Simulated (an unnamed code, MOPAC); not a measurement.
Species: C$_{2}$HO$_{2}$, charge 0, multiplicity 2. SMILES: O=[C]C=O

Atoms: C1, C2, O3, O4, H5. Bonds: C1-C2, C1-O3, C2-O4, C2-H5.

Bond lengths (Å) and angles (degrees) optimised at PM3 with MOPAC; PM6 with MOPAC; PBE/6-31G* with the unnamed code; B3LYP/6-31G* with the unnamed code, each started from the B3LYP-D3(BJ)/def2-TZVP structure (unnamed code) of the last column. A row stands for all coordinates that are equal there. 6-31G* holds six Cartesian d functions. At PM6 the structure is a saddle point. No wavenumbers were computed at PBE/6-31G*, so these may be saddle points.

| coordinate | PM3 | PM6 | PBE/6-31G* | B3LYP/6-31G* | B3LYP-D3(BJ)/def2-TZVP |
|---|---|---|---|---|---|
| C1-C2 | 1.471 | 1.421 | 1.402 | 1.394 | 1.389 |
| C1-O3 | 1.166 | 1.155 | 1.177 | 1.165 | 1.152 |
| C2-O4 | 1.208 | 1.223 | 1.268 | 1.257 | 1.251 |
| C2-H5 | 1.102 | 1.101 | 1.108 | 1.100 | 1.097 |
| C2-C1-O3 | 144.1 | 179.3 | 170.8 | 176.3 | 177.3 |
| C1-C2-O4 | 122.5 | 121.4 | 115.5 | 119.1 | 119.6 |
| C1-C2-H5 | 115.1 | 114.3 | 118.2 | 115.7 | 115.2 |
| O4-C2-H5 | 122.2 | 124.2 | 126.2 | 125.2 | 125.2 |

Mean signed difference of all 4 bond lengths from B3LYP-D3(BJ)/def2-TZVP: PM3 0.015 Å, PM6 0.003 Å, PBE/6-31G* 0.017 Å, B3LYP/6-31G* 0.007 Å.
